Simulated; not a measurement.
Defect migration in YOF (R-3m): O vacancy, charge state +2. The step: a nearby O atom hops onto the vacant site; the atom moves 2.33 Å along (0.28, -0.28, -0.07) of the unit cell; the moving atom starts with neighbours 2 F at 2.78, F at 2.79; 2 O at 2.80; Y at 2.22, Y at 2.24, 2 Y at 2.42 Å and ends with 2 F at 2.78, F at 2.79; 2 O at 2.80; Y at 2.22, Y at 2.24, 2 Y at 2.42 Å. A PBE band (plane-wave PAW, the Γ point alone, 72 host sites, 42 SCF runs with any check of the saddle's order, static, no finite-size correction) gives a forward barrier of 0.64 eV. The saddle point's order was not checked, and it lies on a symmetry element of the cell, where a band can be held. The charge state is imposed; whether it is stable for some Fermi level was not computed. Forms of the defect that were not tried may lie lower.

Single points at the band's start and saddle point can refine it. Rough cost of one point, in units of the band's mean SCF on the same machine:

```csv
Level,Cost of one point
"PBE, a 2×2×2 k-point mesh shifted by half a step along c",about 7
"r2SCAN at 500 eV, the Γ point alone",about 3
```

Q: Which of these move the barrier by more than 0.1 eV, and how far does each move it?

A: Not one does. PBE, a 2×2×2 k-point mesh shifted by half a step along c: +0.03 eV; r2SCAN at 500 eV, the Γ point alone: +0.06 eV. Each functional is compared with PBE at the same k-points.

The program is a code for electronic structure.
